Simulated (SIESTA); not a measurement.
Band structure of NaMg6Al (P1, 8 atoms in the cell).

```xyz
8
Lattice="5.1133 0.0000 0.0000 0.0000 3.1955 5.5817 0.0000 -3.1955 5.5817" Properties=species:S:1:pos:R:3 pbc="T T T"
Na     2.5507    -0.0199     7.4257
Mg     2.5780     1.6118     4.6345
Mg     2.5555    -1.5900     4.6731
Mg    -0.0401     1.6318     6.4918
Mg    -0.0184    -1.6330     6.5301
Mg    -0.0129    -0.0030     3.6951
Mg     0.0258    -0.0023     9.3333
Al     2.5880     0.0045     1.8695
```

Computed with SIESTA with GGA PBEsol, numerical atomic orbitals DZP, PseudoDojo PBEsol standard norm-conserving potentials (rewritten from UPF to PSML).

Settings: XC.functional = GGA; XC.authors = PBEsol; potentials = PseudoDojo PBEsol standard; PAO.BasisSize = DZP; PAO.EnergyShift = 0.005 Ry; MeshCutoff = 300 Ry; kgrid.MonkhorstPack = 3 3 3; OccupationFunction = MP; OccupationMPOrder = 0; ElectronicTemperature = 1160.45 K; MaxSCFIterations = 150; SCF.Mixer.Method = Pulay; SCF.Mixer.Weight = 0.1; SCF.Mixer.History = 8.

The starting cell comes from a database of computed structures (which also holds hypothetical and non-ambient phases and stackings), without a prior relaxation at this level. Its atoms were displaced at random from the sites of space group no. 38. Values carry the incompleteness of an atom-centred basis.

Levels in eV from the Fermi level, bands 33 to 38:
```csv
point,33,34,35,36,37,38
Γ,-2.15,-1.86,-1.71,-1.70,-0.76,2.12
X,-0.79,-0.74,-0.66,-0.07,0.07,0.52
S,-0.98,-0.51,-0.01,0.27,0.81,1.12
R,-2.31,-2.21,-1.94,-1.80,1.97,2.46
A,-3.75,-3.20,0.17,0.20,0.67,0.81
Z,-1.58,-1.23,-1.08,-0.86,-0.47,-0.41
Y,-0.73,-0.48,-0.37,-0.10,0.95,1.13
X1,-0.79,-0.74,-0.66,-0.07,0.07,0.52
A1,-3.75,-3.20,0.17,0.20,0.67,0.81
T,-2.09,-1.95,-1.95,-1.45,2.29,2.52
```

Bands cross the Fermi level along this path, so the cell is metallic at this level.

Higher empty bands are left out: an atom-centred basis made for the valence describes them poorly.
